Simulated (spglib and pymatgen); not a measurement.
NdTaO$_{4}$: one structure

```cif
data_Nd2O8Ta2
_chemical_formula_sum 'Nd2 Ta2 O8'
_space_group_name_H-M_alt 'P2/c'
_space_group_IT_number 13
_space_group_name_Hall '-P 2yc'
_cell_length_a 5.24773
_cell_length_b 5.60512
_cell_length_c 5.44007
_cell_angle_alpha 90.000
_cell_angle_beta 96.675
_cell_angle_gamma 90.000
loop_
_atom_site_label
_atom_site_type_symbol
_atom_site_symmetry_multiplicity
_atom_site_Wyckoff_symbol
_atom_site_fract_x
_atom_site_fract_y
_atom_site_fract_z
_atom_site_occupancy
Nd1 Nd 2 e 0.00000 0.23568 0.75000 1
Ta1 Ta 2 f 0.50000 0.31196 0.25000 1
O1 O 4 g 0.72539 0.43878 0.01007 1
O2 O 4 g 0.25698 0.09222 0.10952 1
```

### Question
List the strongest reflections for neutron radiation (λ = 1.5401 Å).

### Answer
Simulated powder pattern, neutron, λ = 1.5401 Å (kinematic, ideal powder, no thermal factors, coherent scattering alone; the 30 strongest lines at most, above 1 %, up to 2θ = 90°):

| 2θ (°) | d (Å) | I/Imax (%) | hkl |
|---|---|---|---|
| 27.41 | 3.251 | 96 | (-1 1 1) |
| 29.75 | 3.000 | 70 | (111) |
| 39.13 | 2.299 | 19 | (-1 1 2) |
| 39.24 | 2.293 | 37 | (-1 2 1) |
| 39.26 | 2.292 | 18 | (102) |
| 40.98 | 2.200 | 78 | (121) |
| 42.56 | 2.122 | 31 | (112) |
| 45.41 | 1.995 | 69 | (-2 0 2) |
| 46.65 | 1.945 | 77 | (022) |
| 47.59 | 1.908 | 100 | (220) |
| 51.41 | 1.775 | 52 | (202) |
| 51.71 | 1.766 | 22 | (031) |
| 52.11 | 1.753 | 34 | (221) |
| 54.38 | 1.685 | 56 | (-1 1 3) |
| 56.08 | 1.638 | 19 | (-3 1 1) |
| 60.04 | 1.539 | 23 | (311) |
| 61.09 | 1.515 | 21 | (023) |
| 62.25 | 1.490 | 36 | (-3 1 2) |
| 63.59 | 1.462 | 38 | (-3 2 1) |
| 69.18 | 1.356 | 18 | (041) |
| 71.24 | 1.322 | 43 | (-1 4 1) |
| 71.80 | 1.313 | 39 | (014) |
| 72.45 | 1.303 | 53 | (400) |
| 77.19 | 1.234 | 55 | (133) |
| 77.53 | 1.230 | 19 | (-2 1 4) |
| 77.91 | 1.225 | 17 | (-1 4 2) |
| 79.70 | 1.202 | 31 | (-2 3 3) |
| 83.36 | 1.158 | 35 | (313) |
| 86.20 | 1.127 | 29 | (-4 2 2) |
| 86.60 | 1.123 | 23 | (214) |

Coordinates from mp-3203 of the Materials Project (computed, not measured). (spglib and pymatgen; tolerance 0.01 Å.)
